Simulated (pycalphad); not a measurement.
## Phase fractions of Al-50Cu (at.%)

Computed with pycalphad from the COST 507 light-alloy database (1999), at 1 atm. These are 1990s assessments: newer ones move some temperatures and phases. Phase fractions are per mole of atoms.

```json
[
 {"T (°C)": "877", "liquid": "1.000", "ALCU_EPSILON": "-", "ALCU_ETA": "-", "ALCU_THETA": "-"},
 {"T (°C)": "802", "liquid": "0.694", "ALCU_EPSILON": "0.306", "ALCU_ETA": "-", "ALCU_THETA": "-"},
 {"T (°C)": "727", "liquid": "0.385", "ALCU_EPSILON": "0.615", "ALCU_ETA": "-", "ALCU_THETA": "-"},
 {"T (°C)": "652", "liquid": "0.243", "ALCU_EPSILON": "0.757", "ALCU_ETA": "-", "ALCU_THETA": "-"},
 {"T (°C)": "577", "liquid": "-", "ALCU_EPSILON": "-", "ALCU_ETA": "0.971", "ALCU_THETA": "0.029"},
 {"T (°C)": "502", "liquid": "-", "ALCU_EPSILON": "-", "ALCU_ETA": "0.984", "ALCU_THETA": "0.016"},
 {"T (°C)": "427", "liquid": "-", "ALCU_EPSILON": "-", "ALCU_ETA": "0.993", "ALCU_THETA": "0.007"},
 {"T (°C)": "352", "liquid": "-", "ALCU_EPSILON": "-", "ALCU_ETA": "0.997", "ALCU_THETA": "0.003"},
 {"T (°C)": "277", "liquid": "-", "ALCU_EPSILON": "-", "ALCU_ETA": "0.999", "ALCU_THETA": "0.001"}
]
```

Database names, with the compositions (at.%) that they take in these runs: ALCU_EPSILON: Cu 54-57 Al 43-46; ALCU_ETA: Cu 50 Al 49; ALCU_THETA: Al 67 Cu 33.
